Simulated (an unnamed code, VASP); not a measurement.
**Cross-check of ZnO (zincite) between VASP and the unnamed code**

Aim: how closely do two programs agree when they are given the same cell, functional and k mesh? The cell is a member of a volume series, scaled by 1.015 from a relaxed one, so a pressure remains.

Method: plane waves, with VASP 6.6.1 beside it; single point at LDA, single point at PBEsol with D3(BJ) and single point at PBE with D3(BJ), in the unnamed code.

**1. The structure**

Symmetry: P6_3mc, No. 186, hexagonal system. Conventional cell: a = 3.211 Å, b = 3.211 Å, c = 5.192 Å, α = 90.00°, β = 90.00°, γ = 120.00°. Zn has 4 O at 1.96 Å nearest. Nearest to O lie 4 Zn at 1.96 Å. Farther neighbours and most contacts between anions are not listed.

Structure file:

```
Zn O
1.0
     3.21095    0.00000    0.00000
    -1.60547    2.78076    0.00000
     0.00000    0.00000    5.19158
Zn O
2 2
Direct
  0.66667 0.33333 0.00032
  0.33333 0.66667 0.50032
  0.33333 0.66667 0.87869
  0.66667 0.33333 0.37869
```

**2. VASP: single point, LDA, volume scaled by 1.015**

A single point gives forces, pressure and levels at one fixed geometry, so differences don't come from the geometry; what else differs is listed under the comparison.

Lines of VASP's logs that name or quote its potential files are left out.

The input asks for a relaxation, which ended at its first step since no free force or stress exceeded the threshold; so it serves as a single point.

Input file INCAR:

```
SYSTEM = ZnO
PREC = Accurate
ENCUT = 520
EDIFF = 1E-06
NELM = 100
ISMEAR = 0
SIGMA = 0.03
LREAL = .FALSE.
ALGO = Normal
GGA = CA
NBANDS = 24
LORBIT = 11
LWAVE = .FALSE.
LCHARG = .FALSE.
KPAR = 8
IBRION = 2
NSW = 30
ISIF = 4
EDIFFG = -0.01
```

Input file POSCAR:

```
ZnO
1.0
    3.2109494969      0.0000000000      0.0000000000
   -1.6054747485      2.7807638346      0.0000000000
    0.0000000000      0.0000000000      5.1915799039
Zn O
2 2
Direct
    0.6666666667      0.3333333333      0.0003167525
    0.3333333333      0.6666666667      0.5003167525
    0.3333333333      0.6666666667      0.8786932475
    0.6666666667      0.3333333333      0.3786932475
```

Input file KPOINTS:

```
Automatic mesh
0
Gamma
9 9 4
0 0 0
```

The projector-augmented-wave data sets are Zn and O (LDA family, release 64).

Started as:

```
$ mpirun -np 8 vasp_std
```

Numbers of over 12 decimals in the logs are rounded to 6 here.

The log of the run:

```text
[banner, memory and clock lines left out]
running    8 mpi-ranks, on    1 nodes
 distrk:  each k-point on    1 cores,    8 groups
 distr:  one band on    1 cores,    1 groups

 POSCAR found type information on POSCAR ZnO
 POSCAR found :  2 types and       4 ions
|                                                                             |
|           W    W    AA    RRRRR   N    N  II  N    N   GGGG   !!!           |
|           W    W   A  A   R    R  NN   N  II  NN   N  G    G  !!!           |
|           W    W  A    A  R    R  N N  N  II  N N  N  G       !!!           |
|           W WW W  AAAAAA  RRRRR   N  N N  II  N  N N  G  GGG   !            |
|           WW  WW  A    A  R   R   N   NN  II  N   NN  G    G                |
|           W    W  A    A  R    R  N    N  II  N    N   GGGG   !!!           |
|                                                                             |
|     For optimal performance we recommend to set                             |
|       NCORE = 2 up to number-of-cores-per-socket                            |
|     NCORE specifies how many cores store one orbital (NPAR=cpu/NCORE).      |
|     This setting can greatly improve the performance of VASP for DFT.       |
|     The default, NCORE=1 might be grossly inefficient on modern             |
|     multi-core architectures or massively parallel machines. Do your        |
|     Unfortunately you need to use the default for GW and RPA                |
|     calculations (for HF NCORE is supported but not extensively tested      |
|     yet).                                                                   |
|                                                                             |

 LDA part: xc-table for (Slater(with rela. corr.)+CA(PZ))
 , standard interpolation
 POSCAR, INCAR and KPOINTS ok, starting setup
 FFT: planning ... GRIDC
 FFT: planning ... GRID_SOFT
 FFT: planning ... GRID
 WAVECAR not read
 entering main loop
       N       E                     dE             d eps       ncg     rms          rms(c)
DAV:   1     0.279951704510E+03    0.27995E+03   -0.18627E+04  1752   0.221E+03
DAV:   2     0.323650544400E+01   -0.27672E+03   -0.26269E+03  1888   0.425E+02
DAV:   3    -0.237975916816E+02   -0.27034E+02   -0.26831E+02  1984   0.140E+02
DAV:   4    -0.242177354837E+02   -0.42014E+00   -0.41988E+00  1992   0.182E+01
DAV:   5    -0.242203712627E+02   -0.26358E-02   -0.26357E-02  1936   0.139E+00    0.150E+01
DAV:   6    -0.210808929421E+02    0.31395E+01   -0.83332E+00  2984   0.661E+01    0.961E+00
DAV:   7    -0.212164746665E+02   -0.13558E+00   -0.25160E+00  1824   0.176E+01    0.563E+00
DAV:   8    -0.212062585563E+02    0.10216E-01   -0.67352E-01  2296   0.756E+00    0.170E+00
DAV:   9    -0.211519225190E+02    0.54336E-01   -0.12914E-01  2624   0.709E+00    0.341E-01
DAV:  10    -0.211542795174E+02   -0.23570E-02   -0.41430E-02  1768   0.146E+00    0.988E-02
DAV:  11    -0.211541995736E+02    0.79944E-04   -0.63216E-04  2144   0.258E-01    0.224E-02
DAV:  12    -0.211542005728E+02   -0.99918E-06   -0.56599E-05  1976   0.213E-01    0.778E-03
DAV:  13    -0.211542027143E+02   -0.21415E-05   -0.84588E-06  2424   0.803E-02    0.122E-02
DAV:  14    -0.211542005851E+02    0.21291E-05   -0.42065E-06  1744   0.190E-02    0.338E-03
DAV:  15    -0.211542005120E+02    0.73112E-07   -0.55646E-07  1016   0.632E-03
   1 F= -.21154201E+02 E0= -.21154201E+02  d E =-.211542E+02
 curvature:   0.00 expect dE= 0.000E+00 dE for cont linesearch  0.000E+00
 trial: gam= 0.00000 g(F)=  0.520E-06 g(S)=  0.841E-08 ort = 0.000E+00 (trialstep = 0.100E+01)
 search vector abs. value=  0.529E-06
 reached required accuracy - stopping structural energy minimisation
```

Parts of OUTCAR (step 2):

```text
ion  position               nearest neighbor table
   1  0.667  0.333  0.000-   3 1.96   3 1.96   3 1.96   4 1.96
   2  0.333  0.667  0.500-   4 1.96   4 1.96   4 1.96   3 1.96
   3  0.333  0.667  0.879-   1 1.96   1 1.96   1 1.96   2 1.96
   4  0.667  0.333  0.379-   2 1.96   2 1.96   2 1.96   1 1.96

  LATTYP: Found a hexagonal cell.
 ALAT       =     3.2109494969
 C/A-ratio  =     1.6168363622

 Subroutine GETGRP returns: Found 12 space group operations
 (whereof  6 operations were pure point group operations)

The static configuration has the point symmetry C_3v.
 The point group associated with its full space group is C_6v.

 Found     36 irreducible k-points:

   k-points           NKPTS =     36   k-points in BZ     NKDIM =     36   number of bands    NBANDS=     24

   dimension x,y,z NGX =    24 NGY =   24 NGZ =   40
   dimension x,y,z NGXF=    48 NGYF=   48 NGZF=   80

   ENCUT  =  520.0 eV  38.22 Ry    6.18 a.u.   5.97  5.97  9.65*2*pi/ulx,y,z

   NELECT =      36.0000    total number of electrons

 k-points in reciprocal lattice and weights: Automatic mesh
   0.00000000  0.00000000  0.00000000       0.003
   0.11111111  0.00000000  0.00000000       0.019
   0.22222222  0.00000000  0.00000000       0.019
   0.33333333  0.00000000  0.00000000       0.019
   0.44444444  0.00000000  0.00000000       0.019
   0.11111111  0.11111111  0.00000000       0.019
   0.22222222  0.11111111  0.00000000       0.037
   0.33333333  0.11111111  0.00000000       0.037
   0.44444444  0.11111111  0.00000000       0.019
[...]
0.33333333  0.22222222  0.50000000       0.037
   0.33333333  0.33333333  0.50000000       0.006

 average (electrostatic) potential at core
       1 -36.8594       2 -36.8594       3 -74.1711       4 -74.1711

 E-fermi :   1.2839

 k-point     1 :       0.0000    0.0000    0.0000
  band No.  band energies     occupation
    ...
     14       0.2986      2.00000
     15       0.2986      2.00000
     16       1.0360      2.00000
     17       1.1331      2.00000
     18       1.1331      2.00000
     19       1.9060      0.00000
     20       6.3438      0.00000
     21       9.2598      0.00000
     22      13.9854      0.00000
     23      13.9854      0.00000
    ...

 k-point     2 :       0.1111    0.0000    0.0000
  band No.  band energies     occupation
    ...
     14      -0.1641      2.00000
     15       0.1270      2.00000
     16       0.4264      2.00000
     17       0.9505      2.00000
     18       1.0414      2.00000
     19       2.7709      0.00000
     20       6.8608      0.00000
     21       9.2479      0.00000
     22      12.7808      0.00000
     23      14.1088      0.00000
    ...

 k-point     3 :       0.2222    0.0000    0.0000
  band No.  band energies     occupation
    ...
     14      -1.1957      2.00000
     15      -0.4124      2.00000
     16      -0.3064      2.00000
     17       0.6847      2.00000
     18       0.7965      2.00000
     19       4.0465      0.00000
     20       7.9390      0.00000
     21       9.1902      0.00000
     22      11.0697      0.00000
     23      13.0018      0.00000
    ...

  Total       -0.6629116     -0.6629116     -0.6639343      0.0000000      0.0000000      0.0000000
  in kB      -22.9123211    -22.9123211    -22.9476678      0.0000000      0.0000000      0.0000000
  external PRESSURE =     -22.9241034 kB  Pullay stress =       0.0000000 kB

  energy-cutoff  :      520.00
  volume of cell :       46.36
      direct lattice vectors                 reciprocal lattice vectors
     3.210949497  0.000000000  0.000000000     0.311434360  0.179806711  0.000000000
    -1.605474749  2.780763835  0.000000000     0.000000000  0.359613423  0.000000000
     0.000000000  0.000000000  5.191579904     0.000000000  0.000000000  0.192619591

 POSITION                                       TOTAL-FORCE (eV/Angst)
 -----------------------------------------------------------------------------------
      1.60547      0.92692      0.00164        -0.000000      0.000000     -0.001642
     -0.00000      1.85384      2.59743         0.000000     -0.000000     -0.001642
     -0.00000      1.85384      4.56181         0.000000      0.000000      0.001642
      1.60547      0.92692      1.96602        -0.000000     -0.000000      0.001642
 -----------------------------------------------------------------------------------
    total drift:                                0.000000      0.000000      0.000087

  FREE ENERGIE OF THE ION-ELECTRON SYSTEM (eV)
  ---------------------------------------------------
  free  energy   TOTEN  =       -21.1542005120 eV

  energy  without entropy=      -21.1542005120  energy(sigma->0) =      -21.15420051

 reached required accuracy - stopping structural energy minimisation

 total charge
# of ion       s       p       d       tot
------------------------------------------
    1        0.475   0.524   9.911  10.910
    2        0.475   0.524   9.911  10.910
    3        1.536   3.450   0.000   4.986
    4        1.536   3.450   0.000   4.986
--------------------------------------------------
tot          4.022   7.948  19.822  31.791

[... 3 further parts left out ...]
```

**3. The unnamed code: single point, LDA, volume scaled by 1.015**

The unnamed code runs on its default PAW (the set named soft_2) files.

The same cell, functional (in two slightly different forms), mesh and smearing now go to the unnamed code, which takes its cutoff from its data sets.

Input file input.yaml:

```yaml
crystal:
  lattice:
    - [3.2109495, 0.0, 0.0]
    - [-1.60547475, 2.78076383, 0.0]
    - [0.0, 0.0, 5.1915799]
  atoms:
    - { symbol: Zn, position: [0.66666667, 0.33333333, 0.00031675] }
    - { symbol: Zn, position: [0.33333333, 0.66666667, 0.50031675] }
    - { symbol: O, position: [0.33333333, 0.66666667, 0.87869325] }
    - { symbol: O, position: [0.66666667, 0.33333333, 0.37869325] }
hamiltonian:
  xc: lda
  pseudopotentials: { kind: paw }
kpoints:
  mp_grid: { grid: [9, 9, 4] }
scf:
  occupations: { method: gaussian, width: 0.03 }
  n_extra_bands: 5
output:
  forces: true
  stress: true
  eigenvalues: true
```

Started as:

```
$ dft run input.yaml --threads 2 --pin off --max-ram 4608MiB --backend cpu --events-out ev --progress --plain --runs-dir out
```

The log of the run:

```text
scf.n_extra_bands = 5 over 18 filled bands (N_el = 36.0): the run solves 23 bands
Engine: dft, aarch64-unknown-linux-gnu
Pseudopotentials: kind: paw
Pseudopotential: Zn, paw, valence charge 12, recommended cutoff 420 eV (normal), Zn.paw
Pseudopotential: O, paw, valence charge 6, recommended cutoff 420 eV (normal), O.paw
Functional definition: SPW92
  exchange = slater_x
  correlation = pw_c
Crystal: 4 atoms, lattice volume = 46.355 Å³
Basis set: ecut = 420 eV, 941 PW (Γ)
Bands: 23, of which v1, the nominal top of the filled ones, is band 18 counted from 1 (17 counted from 0)
Symmetry: 12 space group operations
Space group: P63mc (ITA 186), of the structure as read, at distance tolerance 3.6e-5 Å
k-points: 36 of 324 (time reversal used)
Non-local potential: Zn, projectors of the file, l = 0: 2, l = 1: 2, l = 2: 3, l = 3: 1
Non-local potential: O, projectors of the file, l = 0: 2, l = 1: 2, l = 2: 1
PAW form: soft (Blöchl's): semilocal exchange-correlation on the pseudo side does not see the compensation charge
PAW frozen core: Zn, regenerated for the run's functional, and the local potential with it (the file was generated under x = pbe(κ = 0.804, μ = 0.219515), c = pbe(β = 0.066725))
PAW frozen core: O, regenerated for the run's functional, and the local potential with it (the file was generated under x = pbe(κ = 0.804, μ = 0.219515), c = pbe(β = 0.066725))
PAW one-centre angular grid: Zn, 590 points (default); XC on 64 Gauss nodes
PAW one-centre angular grid: O, 110 points (default); XC on 64 Gauss nodes
Initial density: superposition of atomic densities (neutral atoms: chi_scale 0, normalization atom), corrected by the library's trained network
Initial wavefunctions: pseudopotential atomic-orbital guess
Functional: x = slater, c = lda
SCF iter   1: F=—  HF=-7603.964234 eV  |F-HF|=—  |Δ(HF+E_count)|=         —  Δρ=1.85e-2  dr2=1.35e-1  ethr=1.77e-3  ⟨swp⟩=6.1  Hψ=3761  notcnv=0
preconditioner: auto → Resta (q_TF=auto, 2.616 Å⁻¹)  ε∞=6.9  [insulator: Δε(μ)=0.588 eV  Ē_g=13.426 eV  σ=0.030 eV  W_gap=1.00  n_scr=22 (ndim 8)  ℏωp=32.7 eV  f_vac=0.032  D(μ)=0.00/eV (n_scr^D=0)  ε∞_Penn≈6.9]
SCF iter   2: F=—  HF=-7603.929267 eV  |F-HF|=—  |Δ(HF+E_count)|=   3.50e-2  Δρ=3.79e-3  dr2=2.50e-3  ethr=3.74e-4  ⟨swp⟩=3.0  Hψ=1909  notcnv=0  defer=36
SCF iter   3: F=—  HF=-7603.928556 eV  |F-HF|=—  |Δ(HF+E_count)|=   7.12e-4  Δρ=2.08e-3  dr2=1.11e-3  ethr=6.95e-6  ⟨swp⟩=2.0  Hψ=1441  notcnv=0  defer=36
SCF iter   4: F=—  HF=-7603.928229 eV  |F-HF|=—  |Δ(HF+E_count)|=   3.27e-4  Δρ=5.76e-4  dr2=8.48e-5  ethr=3.07e-6  ⟨swp⟩=2.9  Hψ=1524  notcnv=0  defer=36
SCF iter   5: F=—  HF=-7603.928185 eV  |F-HF|=—  |Δ(HF+E_count)|=   4.39e-5  Δρ=1.71e-4  dr2=1.11e-5  ethr=2.36e-7  ⟨swp⟩=2.0  Hψ=1367  notcnv=0  defer=36
SCF iter   6: F=—  HF=-7603.928189 eV  |F-HF|=—  |Δ(HF+E_count)|=   4.33e-6  Δρ=2.35e-5  dr2=2.45e-7  ethr=3.09e-8  ⟨swp⟩=3.0  Hψ=1479  notcnv=0  defer=36
SCF iter   7: F=-7603.928189 eV  HF=-7603.928189 eV  |F-HF|=1.56e-8  |Δ(HF+E_count)|=   1.12e-7  Δρ=8.41e-6  dr2=3.25e-8  ethr=2.78e-10  ⟨swp⟩=7.9  Hψ=3520  notcnv=0
SCF 1 converged in 7 iterations: F = -7603.928189 eV  dr2 = 3.25e-8
  greatest PAW one-centre occupation: 0.987 electrons in one spin orbital (limit 2), on the Zn atom at site 0 (counted from 0), in its partial waves of l = 2
SCF converged after 7 iterations
Free energy (F): -7603.928189 eV
Harris-Foulkes:  -7603.928189 eV  (|F-HF|=1.56e-8)
Internal energy: -7603.928189 eV  (E = F + TS)
E sigma→0 (E₀):  -7603.928189 eV
Fermi energy:    7.563590 eV
--- Per-component energies (eV) ---
  E_band       = 59.937459
  E_kinetic    = 610.814494
  E_local      = -3967.452703  (includes V_loc(G=0)·N_el)
  E_nonlocal   = 1344.087174
  E_hartree    = 1623.291061
  E_xc         = -414.104752
  E_vxc        = -291.165495  (∫ρ·V_xc dr)
  E_paw        = -3814.778600  (= ΣΔE_a)
  E_vpaw       = -882.941103  (= ΣTr[D̂ρ^β])
  E_aug_tail   = 0.004366  (compensation charges beyond the density's cutoff)
  E_ewald      = -2989.097355
  E_core_change = 3.308126  (= ΣΔE_core)
  E_smearing   = -0.000000  (= −TS)
  E_closure    = 0.000000  (closes the sum)
  Σ components = -7603.928189   (vs F -7603.928189, Δ=0.00e0)
--- Forces (eV/Å), atoms counted from 1 ---
  atom   1  Zn    -0.00000000     0.00000000    -0.00281479
  atom   2  Zn     0.00000000    -0.00000000    -0.00281479
  atom   3  O      0.00000000     0.00000000     0.00277733
  atom   4  O      0.00000000    -0.00000000     0.00277733
  max |Σ_I F_I| component: 7.49e-5 eV/Å
--- Stress (GPa, compression-positive) ---
       -3.468885      -0.000000      -0.000000
        0.000000      -3.468885      -0.000000
       -0.000000      -0.000000      -3.449781
  P = ⅓ Tr σ = -3.4625 GPa (-34.625 kbar)
--- Band table (eV; the first three rows and the last of 36) ---
  k-point 0: bands = [... 14 lower, 6.3476, 7.0820, 7.1804, 7.1804, 7.9460, 12.3885, 15.3009, 20.0565, ... 1 higher]
  k-point 1: bands = [... 14 lower, 6.4715, 6.4715, 7.0612, 7.0612, 9.0868, 11.8694, 15.7724, 19.3482, ... 1 higher]
  k-point 2: bands = [... 14 lower, 6.7693, 6.7693, 6.7693, 6.7693, 10.6143, 10.6143, 17.1494, 17.1494, ... 1 higher]
  k-point 35: bands = [... 14 lower, 4.3692, 4.3692, 5.8551, 5.8551, 15.0659, 15.0659, 15.1556, 15.1556, ... 1 higher]
```

Elapsed: 3.7 s, on 2 threads of Arm Neoverse N1, shared host; peak memory 0.33 GiB.

The run ends at a pressure of -3.46 GPa, with forces up to 0.0028 eV/Å.

**4. Side by side**

Known differences besides the potentials themselves: the two LDA forms differ slightly; the cutoff is 420 eV in the unnamed code and 520 eV in VASP; VASP's log shows a relativistic correction to its local exchange, the unnamed code's none. Total energies have different zeros and are not compared.

The two programs side by side:

| quantity | unnamed code | VASP | difference |
| --- | --- | --- | --- |
| pressure (GPa) | -3.46 | -2.29 | -1.17 |
| pressure without the unnamed code's Pulay correction (GPa) | -4.38 | -2.29 | -2.09 |
| gap on the k mesh (eV) | 0.766 | 0.773 | -0.007 |

A gap on the mesh is an upper bound, since the band edges may lie between its points. The unnamed code's pressure holds a Pulay correction of 0.92 GPa; VASP's holds none.

**5. What the set-up changes**

Further runs change the set-up of one program: the unnamed code's method, potentials or start, or VASP's data sets, cutoff or form of LDA. The table gives the unnamed code less VASP for each quantity, since a change that brings one quantity closer may part another.

| run | r.m.s. force difference (meV/Å) | pressure (GPa) | gap on the k mesh (eV) | pressure without the unnamed code's Pulay correction (GPa) |
| --- | --- | --- | --- | --- |
| as above | 0.67 | -1.2 | -0.0072 | -2.1 |
| cores kept as stored | 0.41 | -1.0 | -0.019 | -1.9 |
| unnamed code's larger PAW set (cutoff 900 eV) | 0.5 | -1.1 | 0.0051 | -1.2 |
| norm-conserving potentials (cutoff 1143 eV) | 1.0 | -1.6 | 0.053 |  |

Wall times of the further runs, in the table's order: the unnamed code 3.7 s, the unnamed code 17 s and the unnamed code 13 s, on 2 threads of Arm Neoverse N1, shared host.

**6. The unnamed code: single point, PBEsol with D3(BJ), volume scaled by 0.985**

A single point gives forces, pressure and levels at one fixed geometry, so differences don't come from the geometry; what else differs is listed under the comparison. The cell compared in this pair holds 45.92 Å³, against 46.36 Å³ for the pair before.

The cell is a member of a volume series, scaled by 0.985 from a relaxed one, so a pressure remains.

Input file input.yaml:

```yaml
crystal:
  lattice:
    - [3.20291764, 0.0, 0.0]
    - [-1.60145882, 2.77380804, 0.0]
    - [0.0, 0.0, 5.16852401]
  atoms:
    - { symbol: Zn, position: [0.66666667, 0.33333333, 5.31e-06] }
    - { symbol: Zn, position: [0.33333333, 0.66666667, 0.50000531] }
    - { symbol: O, position: [0.33333333, 0.66666667, 0.87900469] }
    - { symbol: O, position: [0.66666667, 0.33333333, 0.37900469] }
hamiltonian:
  xc: pbesol
  pseudopotentials: { kind: paw }
  dispersion: d3bj
kpoints:
  mp_grid: { grid: [9, 9, 4] }
scf:
  occupations: { method: gaussian, width: 0.03 }
  n_extra_bands: 5
output:
  forces: true
  stress: true
  eigenvalues: true
  write_density: true
  write_potential: true
  elf: true
  volumetric_format: npy
```

The log of the run:

```text
[...]
Crystal: 4 atoms, lattice volume = 45.919 Å³
Basis set: ecut = 420 eV, 917 PW (Γ), exchange–correlation on 48×48×72 points (8 copies of the dense FFT grid, shifted against one another)
Bands: 23, of which v1, the nominal top of the filled ones, is band 18 counted from 1 (17 counted from 0)
Symmetry: 12 space group operations
[...]
k-points: 36 of 324 (time reversal used)
[...]
k-point 0: bands = [... 14 lower, 6.7802, 7.5184, 7.6224, 7.6224, 8.3621, 12.8895, 15.8115, 20.6119, ... 1 higher]
  k-point 1: bands = [... 14 lower, 6.9051, 6.9051, 7.5012, 7.5012, 9.5194, 12.3542, 16.2957, 19.9283, ... 1 higher]
  k-point 2: bands = [... 14 lower, 7.2059, 7.2059, 7.2059, 7.2059, 11.0711, 11.0711, 17.6964, 17.6964, ... 1 higher]
  k-point 35: bands = [... 14 lower, 4.7942, 4.7942, 6.2863, 6.2863, 15.5352, 15.5352, 15.6758, 15.6758, ... 1 higher]
[key lines of the parts left out:]
SCF converged after 7 iterations
Free energy (F): -7685.002440 eV
Fermi energy:    7.992656 eV
P = ⅓ Tr σ = 1.2098 GPa (12.098 kbar)
```

Wall time 4.7 s (2 threads); peak memory 0.35 GiB; 8.8 s of CPU time.

The run ends at a pressure of 1.21 GPa, with forces up to 0.0011 eV/Å.

(Part 1 of 2 ends here.)

[Lines on the potential files, build, host, timing and source positions are cut from VASP's logs without a mark.]

[Logs are printed without paths, hosts, clocks, repeated set-up lines and the standing remarks that a program may print on its own settings, such as how far it seeks lower states.]

[Hosts, paths, dates, database ids (printed as entryN), source tags and the programs' standing remarks are cut or masked in the printed files.]
